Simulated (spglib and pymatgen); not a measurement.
A powder of NaTe3 is trigonal.

Simulated powder pattern, Ag Kα, λ = 0.560885 Å (kinematic, ideal powder, no thermal factors, no anomalous dispersion; the 18 strongest lines at most, above 1 %, up to 2θ = 30°):

```
2θ (°)  I/Imax (%)
------  ----------
7.08            16
7.11            14
7.22           9.2
10.03          100
12.29          6.3
14.18           36
14.24           40
15.40          5.4
15.88          4.8
17.40           19
17.50          8.0
20.15           12
22.51           14
22.59           18
24.68          4.6
24.72           10
24.83          7.7
28.70          4.9
```

Question: What lattice and cell parameters give these lines?

Answer: Centring P, a = 9.0897 Å, b = 9.0897 Å, c = 22.1238 Å, α = 90.00°, β = 90.00°, γ = 120.00°. Lines: 7.08° (1 1 -2 0), 7.11° (0 1 -1 4), 7.22° (1 1 -2 1), 10.03° (2 0 -2 4), 12.29° (1 2 -3 4), 14.18° (2 2 -4 0), 14.24° (0 2 -2 8), 15.40° (3 1 -4 3)+(1 3 -4 3), 15.88° (3 1 -4 4)+(1 3 -4 4), 17.40° (0 4 -4 4), 17.50° (0 0 0 12), 20.15° (4 0 -4 8), 22.51° (4 2 -6 4), 22.59° (2 2 -4 12), 24.68° (6 0 -6 0), 24.72° (2 4 -6 8), 24.83° (2 0 -2 16)+(0 2 -2 16), 28.70° (0 4 -4 16)+(3 3 -6 13). The structure behind the pattern has space group P-3c1 (No. 165); the lines alone need not fix it.

The structure is the DFT-relaxed one (GGA, GGA+U or r2SCAN) of Materials Project entry mp-28478. (spglib and pymatgen; tolerance 0.01 Å.)
